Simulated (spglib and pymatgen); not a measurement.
Eu4Lu(SnS4)3: one structure

Space group Pmc2₁ (No. 26); a = 3.971 Å, b = 20.356 Å, c = 11.512 Å, α = β = γ = 90.00°

```
atom  site  symmetry       x       y       z
----  ----  --------  ------  ------  ------
Eu      2b       m..  0.5000  0.7407  0.4104
Eu      2b       m..  0.5000  0.3818  0.2736
Eu      2b       m..  0.5000  0.5880  0.1484
Eu      2b       m..  0.5000  0.0845  0.6880
Lu      2b       m..  0.5000  0.1047  0.3275
Sn      2a       m..  0.0000  0.0875  0.0196
Sn      2a       m..  0.0000  0.2496  0.4988
Sn      2a       m..  0.0000  0.5752  0.4879
S       2b       m..  0.5000  0.0119  0.9501
S       2b       m..  0.5000  0.1580  0.1030
S       2b       m..  0.5000  0.2393  0.3475
S       2b       m..  0.5000  0.5088  0.4253
S       2b       m..  0.5000  0.7478  0.1471
S       2a       m..  0.0000  0.0306  0.2199
S       2a       m..  0.0000  0.1218  0.4945
S       2a       m..  0.0000  0.1553  0.8354
S       2a       m..  0.0000  0.3192  0.0961
S       2a       m..  0.0000  0.3725  0.4670
S       2a       m..  0.0000  0.4803  0.1845
S       2a       m..  0.0000  0.6477  0.3085
```

Primitive lattice vectors (Å):
```
 3.9707   0.0000   0.0000
 0.0000  20.3564   0.0000
 0.0000   0.0000  11.5122
```

Give the reciprocal lattice vectors (with 2π) and the volume of the Brillouin zone.

rows in 1/Å:
```
1.5824  0.0000  0.0000
0.0000  0.3087  0.0000
0.0000  0.0000  0.5458
```

Zone volume 0.2666 Å⁻³.

Reduce the Γ-centred 8×2×3 Monkhorst–Pack mesh by symmetry and time reversal: how many points are left?

20 of 48.

The structure is the DFT-relaxed one (GGA, GGA+U or r2SCAN) of Materials Project entry mp-1201125. (spglib and pymatgen; tolerance 0.01 Å.)
